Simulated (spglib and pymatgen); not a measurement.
**Ce(MnCo₂)₄ in I4/mmm**

Space group I4/mmm (No. 139); a = b = 8.387 Å, c = 4.558 Å, α = β = γ = 90.00°

```tsv
atom	site	symmetry	x	y	z
Ce	2a	4/mmm	0.0000	0.0000	0.0000
Mn	8f	..2/m	0.2500	0.2500	0.2500
Co	8i	m2m.	0.0000	0.3575	0.0000
Co	8j	m2m.	0.0000	0.2279	0.5000
```

The cell is strained by +2 % along [001]; perpendicular directions and fractional coordinates are kept.

What space group results, and how do the sites split?

Tetragonal, point group 4/mmm (order 16, from 16), Pearson symbol tI26. (No energy is implied.) Sites in one of the equivalent settings:

Space group I4/mmm (No. 139); a = b = 8.3870 Å, c = 4.6489 Å, α = β = γ = 90.00°

```csv
atom,site,symmetry,x,y,z
Ce,2a,4/mmm,0.0000,0.0000,0.0000
Mn,8f,..2/m,0.2500,0.2500,0.2500
Co,8i,m2m.,0.0000,0.3575,0.0000
Co,8j,m2m.,0.0000,0.2279,0.5000
```

The structure is the DFT-relaxed one (GGA, GGA+U or r2SCAN) of Materials Project entry mp-1104214. Analysis: spglib and pymatgen, 0.01 Å.
